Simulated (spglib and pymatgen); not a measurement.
This cell was written in a non-standard basis with a shifted origin.

```
Cu7As6(PbO12)2
1.0
   -5.90023     8.36849    11.42909
    4.76134     8.49118     0.00000
   -0.48398     8.49118     0.00000
As Cu O Pb
6 7 24 2
Direct
  0.03054   0.58848   0.06615
  0.92654   0.41568   0.88335
  0.25804   0.29698   0.32055
  0.36404   0.86338   0.06825
  0.69904   0.70718   0.62895
  0.59304   0.14078   0.88125
  0.47854   0.50208   0.47475
  0.97854   0.00208   0.97475
  0.15914   0.71518   0.16065
  0.31264   0.85468   0.50515
  0.79794   0.28898   0.78885
  0.47854   0.00208   0.47475
  0.64444   0.14948   0.44435
  0.37734   0.70358   0.38395
  0.15714   0.56918   0.88905
  0.23444   0.63098   0.34505
  0.89684   0.23458   0.90575
  0.06024   0.76958   0.04375
  0.25334   0.15148   0.28045
  0.60184   0.82968   0.12715
  0.96464   0.21858   0.16435
  0.35564   0.64788   0.85405
  0.57974   0.30058   0.56555
  0.47674   0.11658   0.14445
  0.92264   0.25598   0.52865
  0.99244   0.78558   0.78515
  0.60144   0.35628   0.09545
  0.29384   0.10718   0.60405
  0.12814   0.32448   0.48315
  0.48034   0.88758   0.80505
  0.72264   0.37318   0.60445
  0.70374   0.85268   0.66905
  0.03444   0.74818   0.42085
  0.82894   0.67968   0.46635
  0.66324   0.89698   0.34545
  0.79994   0.43498   0.06045
  0.35524   0.17448   0.82235
  0.81014   0.83228   0.85175
  0.14694   0.17188   0.09775
```

### Question
Determine the space group and list the independent atoms.

### Answer
Triclinic, point group -1, Pearson symbol aP39; the primitive cell holds 39 atoms. Sites, in one of the equivalent choices of origin:

Space group P-1 (No. 2); a = 5.2453 Å, b = 8.5050 Å, c = 11.4310 Å, α = 90.57°, β = 90.86°, γ = 93.26°

```tsv
atom	site	symmetry	x	y	z
Cu	2i	1	0.9815	0.2829	0.1659
Cu	2i	1	0.0325	0.0796	0.6806
Cu	1a	-1	0.0000	0.0000	0.0000
Cu	1e	-1	0.5000	0.5000	0.0000
Cu	1f	-1	0.5000	0.0000	0.5000
As	2i	1	0.0242	0.6597	0.1145
As	2i	1	0.0344	0.7298	0.5520
As	2i	1	0.4846	0.0798	0.2205
Pb	2i	1	0.4986	0.5388	0.3316
O	2i	1	0.8837	0.2176	0.0018
O	2i	1	0.2313	0.0978	0.1229
O	2i	1	0.6254	0.2701	0.2252
O	2i	1	0.8142	0.0818	0.4183
O	2i	1	0.3272	0.0196	0.3504
O	2i	1	0.7043	0.6033	0.1233
O	2i	1	0.2696	0.6078	0.5139
O	2i	1	0.1902	0.2481	0.5559
O	2i	1	0.1115	0.3400	0.3214
O	2i	1	0.1270	0.7449	0.2441
O	2i	1	0.1973	0.4905	0.1012
O	2i	1	0.2898	0.0497	0.8153
```

Coordinates from mp-554606 of the Materials Project (computed, not measured). By spglib and pymatgen, symprec 0.01 Å.
